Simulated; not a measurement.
Breaking a bond: NaH, singlet.

Methods: RKS-PBE = restricted PBE/def2-SVP; RKS-PBE0 = unnamed code with restricted PBE0/def2-SVP; FCI = full CI/def2-SVP, frozen core run with an electronic-structure code.

Energies relative to the lowest point of each curve near equilibrium, in eV:

| R / Å | RKS-PBE | RKS-PBE0 |
|---|---|---|
| 1.43 | 0.872 | 0.886 |
| 1.53 | 0.471 | 0.477 |
| 1.63 | 0.220 | 0.221 |
| 1.76 | 0.050 | 0.049 |
| 1.89 | 0.000 | 0.000 |
| 2.21 | 0.161 | 0.174 |
| 2.38 | 0.327 | 0.352 |
| 2.54 | 0.502 | 0.542 |
| 3.10 | 1.118 | 1.223 |
| 4.15 | 1.946 | 2.196 |
| 5.70 | 2.480 | 2.903 |
| 7.65 | 2.655 | 3.189 |

Task: Predict the corresponding FCI column.

Result: 1.43: 0.988; 1.53: 0.545; 1.63: 0.265; 1.76: 0.069; 1.89: 0.002; 2.21: 0.135; 2.38: 0.291; 2.54: 0.458; 3.10: 1.029; 4.15: 1.578; 5.70: 1.684; 7.65: 1.689 (eV).

The restricted form behind RKS-PBE, RKS-PBE0 keeps the bonding electrons paired and can't separate into open-shell fragments.
